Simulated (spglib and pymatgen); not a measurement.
Ba$_{2}$CePtO$_{6}$ in Fm-3m

Space group Fm-3m (No. 225); a = b = c = 8.5135 Å, α = β = γ = 90.00°

```csv
atom,site,symmetry,x,y,z
Ba,8c,-43m,0.2500,0.2500,0.2500
Ce,4b,m-3m,0.5000,0.5000,0.5000
Pt,4a,m-3m,0.0000,0.0000,0.0000
O,24e,4m.m,0.0000,0.0000,0.2395
```

Q: Generate every atomic position in the conventional cell.

A: 40 atoms, in fractional coordinates:

```tsv
atom	x	y	z
Ba	0.2500	0.2500	0.2500
Ba	0.2500	0.2500	0.7500
Ba	0.2500	0.7500	0.2500
Ba	0.2500	0.7500	0.7500
Ba	0.7500	0.2500	0.2500
Ba	0.7500	0.2500	0.7500
Ba	0.7500	0.7500	0.2500
Ba	0.7500	0.7500	0.7500
Ce	0.0000	0.0000	0.5000
Ce	0.0000	0.5000	0.0000
Ce	0.5000	0.0000	0.0000
Ce	0.5000	0.5000	0.5000
Pt	0.0000	0.0000	0.0000
Pt	0.0000	0.5000	0.5000
Pt	0.5000	0.0000	0.5000
Pt	0.5000	0.5000	0.0000
O	0.0000	0.0000	0.2395
O	0.0000	0.0000	0.7605
O	0.0000	0.2395	0.0000
O	0.0000	0.2605	0.5000
O	0.0000	0.5000	0.2605
O	0.0000	0.5000	0.7395
O	0.0000	0.7395	0.5000
O	0.0000	0.7605	0.0000
O	0.2395	0.0000	0.0000
O	0.2395	0.5000	0.5000
O	0.2605	0.0000	0.5000
O	0.2605	0.5000	0.0000
O	0.5000	0.0000	0.2605
O	0.5000	0.0000	0.7395
O	0.5000	0.2395	0.5000
O	0.5000	0.2605	0.0000
O	0.5000	0.5000	0.2395
O	0.5000	0.5000	0.7605
O	0.5000	0.7395	0.0000
O	0.5000	0.7605	0.5000
O	0.7395	0.0000	0.5000
O	0.7395	0.5000	0.0000
O	0.7605	0.0000	0.0000
O	0.7605	0.5000	0.5000
```

Coordinates from mp-21879 of the Materials Project (computed, not measured). Worked out with spglib and pymatgen to 0.01 Å.
